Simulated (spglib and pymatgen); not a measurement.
Space group C2/c (No. 15); a = 9.438 Å, b = 6.343 Å, c = 8.046 Å, α = γ = 90.00°, β = 92.65°

```json
[
 {"atom": "Ba", "site": "4e", "symmetry": "2", "x": "0.0000", "y": "0.2270", "z": "0.2500"},
 {"atom": "O", "site": "8f", "symmetry": "1", "x": "0.1650", "y": "0.0451", "z": "0.5346"},
 {"atom": "O", "site": "8f", "symmetry": "1", "x": "0.3056", "y": "0.3561", "z": "0.3275"},
 {"atom": "O", "site": "8f", "symmetry": "1", "x": "0.4563", "y": "0.0618", "z": "0.0425"}
]
```

**Question.** How many optical modes are there at Γ, of which symmetry, and which show in IR and Raman spectra?

**Answer.** Point group 2/m, 14 atoms in the primitive cell, 42 modes. Γ = 10Ag + 11Bg + 10Au + 11Bu. Acoustic: Au + 2Bu. IR active: 9Au + 9Bu. Raman active: 10Ag + 11Bg. Silent: none. (Labels as in phonopy's character tables, standard setting.)

Coordinates from mp-1182169 of the Materials Project (computed, not measured). Analysis: spglib and pymatgen, 0.01 Å.
